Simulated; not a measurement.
NiGe: a form to analyse

```
NiGe
1.0
    3.65222     0.00000     0.00000
   -1.82611     3.16291     0.00000
    0.00000     0.00000     4.92717
Ni Ge
2 2
Direct
  0.00000   0.00000   0.00000
  0.00000   0.00000   0.50000
  0.33333   0.66667   0.25000
  0.66667   0.33333   0.75000
```

Q: Give the reciprocal lattice vectors (with 2π) and the volume of the Brillouin zone.

A: rows in 1/Å:
```
1.7204  0.9933  0.0000
0.0000  1.9865  0.0000
0.0000  0.0000  1.2752
```

Zone volume 4.358 Å⁻³.

Q: Reduce the Γ-centred 12×12×6 Monkhorst–Pack mesh by symmetry and time reversal: how many points are left?

A: 76 of 864.

Cell and atoms are relaxed ones (PBE, not spin-polarised, no dispersion term). This is a model phase: the elements were set into a structure type, and it need not exist. By spglib and pymatgen, symprec 0.01 Å.
